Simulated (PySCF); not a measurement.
SMILES FC(C[SiH2]c1sccc1)(F)F (C6H7F3SSi), GFN2-xTB optimised geometry.

```
18

F     -2.43    -3.16     1.09
C     -1.62    -3.15     0.01
F     -0.99    -4.35     0.01
F     -2.43    -3.17    -1.06
C     -0.68    -2.00     0.00
Si    -1.70    -0.38     0.00
C     -0.46     1.02     0.00
C      0.90     1.02     0.00
C      1.47     2.31     0.00
C      0.53     3.29     0.00
S     -1.06     2.65     0.00
H     -0.06    -2.09    -0.89
H     -0.04    -2.08     0.88
H     -2.53    -0.34    -1.21
H     -2.52    -0.34     1.22
H      1.49     0.12     0.00
H      2.53     2.50     0.00
H      0.67     4.35     0.00
```

Density from PySCF with CAM-B3LYP/def2-SVP at that geometry.

Minimum of the electron density along straight lines between bonded atoms, close to the bond critical point (lines longer than 1.1 times the sum of covalent radii, or with two minima, are not listed):

```csv
bond,length / Å,ρ at the minimum / e bohr⁻³,∇²ρ there / e bohr⁻⁵,position (fraction from the first atom)
F1–C2,1.345,0.273,-0.24,0.66
C2–F3,1.347,0.272,___,0.34
C2–F4,1.345,0.273,-0.24,0.34
C2–C5,1.492,0.273,___,0.54
C5–Si6,1.912,0.108,0.31,0.62
Si6–C7,1.868,0.114,___,0.38
C7–C8,1.367,0.319,-0.80,0.51
C8–C9,1.409,0.300,-0.76,0.50
C9–C10,1.358,0.326,-0.84,0.49
C7–S11,1.735,0.211,-0.43,0.46
C10–S11,1.717,0.219,-0.49,0.47
C5–H12,1.088,0.274,-1.01,0.64
C5–H13,1.088,0.274,-1.01,0.64
Si6–H14,1.465,0.119,0.32,0.49
Si6–H15,1.465,0.119,0.32,0.49
C8–H16,1.076,0.285,-1.10,0.64
C9–H17,1.075,0.284,-1.11,0.64
C10–H18,1.072,0.287,-1.14,0.65
```

What belongs in the gaps?


- C2–F3, ∇²ρ there / e bohr⁻⁵: -0.27
- C2–C5, ∇²ρ there / e bohr⁻⁵: -0.70
- Si6–C7, ∇²ρ there / e bohr⁻⁵: 0.37
